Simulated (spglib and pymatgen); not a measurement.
# Hg3S2ICl: a form to analyse

Space group C2/m (No. 12); a = 18.8178 Å, b = 9.5297 Å, c = 13.3774 Å, α = γ = 90.00°, β = 132.82°

```
atom  site  symmetry       x       y       z
----  ----  --------  ------  ------  ------
Hg      4h         2  0.5000  0.2143  0.5000
Hg      4i         m  0.1109  0.0000  0.7531
Hg      4f        -1  0.2500  0.2500  0.5000
Hg      4i         m  0.0959  0.5000  0.2118
Hg      8j         1  0.2305  0.2174  0.2051
S       8j         1  0.1246  0.2449  0.2524
S       8j         1  0.3815  0.2436  0.2507
I       4i         m  0.1270  0.5000  0.0005
I       4i         m  0.1226  0.0000  0.4938
Cl      4i         m  0.1458  0.0000  0.0232
Cl      4i         m  0.3721  0.0000  0.4782
```

Question: List the strongest reflections for Cu Kα radiation (λ = 1.54184 Å).

Answer: Simulated powder pattern, Cu Kα, λ = 1.54184 Å (kinematic, ideal powder, no thermal factors, no anomalous dispersion; the 30 strongest lines at most, above 1 %, up to 2θ = 90°):

```tsv
2θ (°)	I/Imax (%)	hkl
9.01	33	(001)
11.40	50	(-1 1 1)
12.83	23	(200)
13.25	32	(-2 0 2)
17.41	19	(-3 1 1)
20.68	21	(-4 0 1)
20.72	21	(021)
21.22	19	(-4 0 3)
22.02	51	(-3 1 3)
22.68	34	(220)
22.92	17	(-2 2 2)
27.26	35	(003)
27.97	27	(-4 2 1)+(-2 2 3)
28.04	32	(311)
28.37	30	(-4 2 3)
28.89	50	(-1 3 1)
29.64	17	(-6 0 2)
32.02	100	(420)
32.74	96	(-4 2 4)
33.22	16	(023)
34.86	20	(-5 1 5)+(-7 1 3)
36.63	41	(004)
37.76	45	(040)
38.28	50	(-8 0 4)
44.28	22	(-7 3 3)
52.20	14	(-3 5 3)
53.59	13	(423)
53.62	22	(044)
54.76	15	(-4 2 7)
54.86	26	(-8 4 4)
```

Coordinates from mp-542474 of the Materials Project (computed, not measured). Worked out with spglib and pymatgen to 0.01 Å.
